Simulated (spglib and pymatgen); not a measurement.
Te$_{10}$Rh$_{7}$: one structure

Space group P-1 (No. 2); a = 8.8365 Å, b = 8.9720 Å, c = 10.5102 Å, α = 76.19°, β = 74.37°, γ = 79.03°

```json
[
 {"atom": "Te", "site": "2i", "symmetry": "1", "x": "0.2042", "y": "0.4604", "z": "0.0019"},
 {"atom": "Te", "site": "2i", "symmetry": "1", "x": "0.4065", "y": "0.6571", "z": "0.1970"},
 {"atom": "Te", "site": "2i", "symmetry": "1", "x": "0.3883", "y": "0.1432", "z": "0.6008"},
 {"atom": "Te", "site": "2i", "symmetry": "1", "x": "0.8130", "y": "0.0560", "z": "0.6021"},
 {"atom": "Te", "site": "2i", "symmetry": "1", "x": "0.0154", "y": "0.2474", "z": "0.8042"},
 {"atom": "Te", "site": "2i", "symmetry": "1", "x": "0.4954", "y": "0.2275", "z": "0.2051"},
 {"atom": "Te", "site": "2i", "symmetry": "1", "x": "0.2958", "y": "0.0306", "z": "0.0045"},
 {"atom": "Te", "site": "2i", "symmetry": "1", "x": "0.9011", "y": "0.1703", "z": "0.1972"},
 {"atom": "Te", "site": "2i", "symmetry": "1", "x": "0.1035", "y": "0.3700", "z": "0.3939"},
 {"atom": "Te", "site": "2i", "symmetry": "1", "x": "0.3070", "y": "0.5687", "z": "0.5918"},
 {"atom": "Rh", "site": "2i", "symmetry": "1", "x": "0.2467", "y": "0.7416", "z": "0.0075"},
 {"atom": "Rh", "site": "2i", "symmetry": "1", "x": "0.5443", "y": "0.0684", "z": "0.7947"},
 {"atom": "Rh", "site": "2i", "symmetry": "1", "x": "0.6564", "y": "0.1338", "z": "0.4146"},
 {"atom": "Rh", "site": "2i", "symmetry": "1", "x": "0.1372", "y": "0.6691", "z": "0.3869"},
 {"atom": "Rh", "site": "2i", "symmetry": "1", "x": "0.0610", "y": "0.5267", "z": "0.8028"},
 {"atom": "Rh", "site": "2i", "symmetry": "1", "x": "0.3992", "y": "0.4005", "z": "0.3966"},
 {"atom": "Rh", "site": "2i", "symmetry": "1", "x": "0.1977", "y": "0.2001", "z": "0.1968"}
]
```

Q: Which lines does a powder of this crystal give with Co Kα radiation (λ = 1.79026 Å)?

A: Simulated powder pattern, Co Kα, λ = 1.79026 Å (kinematic, ideal powder, no thermal factors, no anomalous dispersion; the 30 strongest lines at most, above 1 %, up to 2θ = 90°):

```csv
2θ (°),d (Å),I/Imax (%),hkl
17.79,5.789,14,(-1 0 1)
18.19,5.663,36,(1 -1 0)
35.00,2.977,37,(0 -2 2)
35.18,2.962,97,(203)
35.24,2.957,96,(131)
35.71,2.919,30,(023)
35.75,2.916,30,(311)
36.03,2.895,100,(-2 0 2)
36.86,2.831,12,(2 -2 0)
47.58,2.219,32,(1 -3 2)
47.93,2.204,45,(3 -1 3)
47.98,2.202,46,(041)+(142)
48.75,2.169,36,(-1 3 3)
48.77,2.168,37,(401)
49.19,2.151,41,(-3 1 2)
53.59,1.986,65,(334)
53.63,1.984,63,(005)
53.74,1.981,63,(3 3 -1)
64.54,1.677,17,(2 -4 2)
65.40,1.657,13,(1 3 -4)
65.99,1.644,17,(-2 4 3)
66.00,1.643,17,(5 -1 1)
66.23,1.639,17,(136)+(2 -3 4)
66.33,1.636,17,(532)
73.93,1.489,13,(0 -4 4)
74.52,1.478,8.3,(262)
75.65,1.460,11,(046)+(611)
75.74,1.458,11,(622)
76.41,1.447,11,(-4 0 4)
78.44,1.416,18,(4 -4 0)
```

Coordinates from mp-1217447 of the Materials Project (computed, not measured). (spglib and pymatgen; tolerance 0.01 Å.)
